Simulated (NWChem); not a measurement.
|  | SMILES | formula | geometry optimised at |
|---|---|---|---|
| A | C[Se]Cl | CH3ClSe | PBE0/def2-SVP |
| B | O[Se]Br | HSeOBr | PBE-D3(BJ)/def2-SVP |
| C | C1(=C)SCC1=O | C4H4OS | PBE0/def2-SVP |
| D | [S]=[Ti]([Cl])[Cl] | TiSCl2 | B3LYP/6-31G* (spherical d) |

Question: Rank by dipole moment, lowest first, as NWChem gives it at PBE/6-31G*. Flexible species stand in one conformer each, which need not be the lowest.

Answer: C (0.96 D), D (1.69 D), B (1.95 D), A (2.48 D)
